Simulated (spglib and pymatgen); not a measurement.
Film: CeSi2Rh, Cmcm (No. 63), a = 4.2016 Å, b = 16.8513 Å, c = 4.1591 Å, α = β = γ = 90.00°.

Substrate: AlN, P6₃mc (No. 186), a = b = 3.1286 Å, c = 5.0170 Å, α = β = 90.00°, γ = 120.00°; face (100).

Question: How well do low-index faces of CeSi2Rh match AlN (100)? Give a small common cell within about 3 % in length and 1 % in angle.

Answer: Several could match; the one computed here: lattice matching after Zur and McGill, cells up to 250 Å², about 3 % in length and 1 % in angle, strain as put on the film; geometry alone, chemistry at the interface ignored.

```tsv
film face	film meshes	substrate meshes	area (Å²)	side 1 (Å)	side 2 (Å)	angle (°)	strain 1 (%)	strain 2 (%)
(100)	none	–	–	–	–	–	–	–
(010)	10	11	172.7	5.91	29.21	89.1	+0.0	-1.2
(001)	none	–	–	–	–	–	–	–
(110)	none	–	–	–	–	–	–	–
```

AlN: Structure: Materials Project mp-661, relaxed with DFT.

Coordinates from mp-1025411 of the Materials Project (computed, not measured). (spglib and pymatgen; tolerance 0.01 Å.)
